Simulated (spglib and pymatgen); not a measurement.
## NdMg₃ in Fm-3m

Space group Fm-3m (No. 225); a = b = c = 7.389 Å, α = β = γ = 90.00°

```json
[
 {"atom": "Nd", "site": "4a", "symmetry": "m-3m", "x": "0.0000", "y": "0.0000", "z": "0.0000"},
 {"atom": "Mg", "site": "8c", "symmetry": "-43m", "x": "0.2500", "y": "0.2500", "z": "0.2500"},
 {"atom": "Mg", "site": "4b", "symmetry": "m-3m", "x": "0.5000", "y": "0.5000", "z": "0.5000"}
]
```

Question: Expand the sites to the full conventional cell.

Answer: 16 atoms, in fractional coordinates:

```csv
atom,x,y,z
Nd,0.0000,0.0000,0.0000
Nd,0.0000,0.5000,0.5000
Nd,0.5000,0.0000,0.5000
Nd,0.5000,0.5000,0.0000
Mg,0.2500,0.2500,0.2500
Mg,0.2500,0.2500,0.7500
Mg,0.2500,0.7500,0.2500
Mg,0.2500,0.7500,0.7500
Mg,0.7500,0.2500,0.2500
Mg,0.7500,0.2500,0.7500
Mg,0.7500,0.7500,0.2500
Mg,0.7500,0.7500,0.7500
Mg,0.0000,0.0000,0.5000
Mg,0.0000,0.5000,0.0000
Mg,0.5000,0.0000,0.0000
Mg,0.5000,0.5000,0.5000
```

The structure is the DFT-relaxed one (GGA, GGA+U or r2SCAN) of Materials Project entry mp-1787. (spglib and pymatgen; tolerance 0.01 Å.)
